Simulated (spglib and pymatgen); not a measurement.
**SiO$_{2}$: a form to analyse**

A powder of SiO2 is trigonal.

Simulated powder pattern, Cu Kα, λ = 1.54184 Å (kinematic, ideal powder, no thermal factors, no anomalous dispersion; the 18 strongest lines at most, above 1 %, up to 2θ = 90°):

```
2θ (°)  I/Imax (%)
------  ----------
14.18           90
14.91          100
20.63           16
24.69          7.8
25.12           74
26.38           13
28.58          9.6
30.07           10
32.38           13
35.51           12
37.95          5.1
38.41          5.6
44.52          4.7
45.80          5.9
56.43          5.5
62.01          6.2
66.89          5.0
76.40          5.2
```

Q: Index the lines and give the lattice centring and cell parameters.

A: Centring R, a = 12.4918 Å, b = 12.4918 Å, c = 7.1125 Å, α = 90.00°, β = 90.00°, γ = 120.00°. Lines: 14.18° (1 1 -2 0), 14.91° (1 0 -1 1), 20.63° (0 2 -2 1), 24.69° (3 0 -3 0), 25.12° (3 -1 -2 1)+(2 1 -3 1), 26.38° (0 1 -1 2), 28.58° (2 2 -4 0), 30.07° (2 0 -2 2), 32.38° (4 -3 -1 1)+(1 3 -4 1), 35.51° (4 0 -4 1), 37.95° (0003), 38.41° (3 2 -5 1)+(5 -2 -3 1), 44.52° (5 -3 -2 2)+(2 3 -5 2), 45.80° (0 3 -3 3)+(3 0 -3 3), 56.43° (3 -1 -2 4)+(2 1 -3 4), 62.01° (7 -1 -6 2)+(6 1 -7 2), 66.89° (7 -5 -2 3)+(7 -2 -5 3), 76.40° (8 1 -9 1)+(9 -1 -8 1). The structure behind the pattern has space group R-3, hexagonal axes (No. 148); the lines alone need not fix it.

The structure is the DFT-relaxed one (GGA, GGA+U or r2SCAN) of Materials Project entry mp-559550. (spglib and pymatgen; tolerance 0.01 Å.)
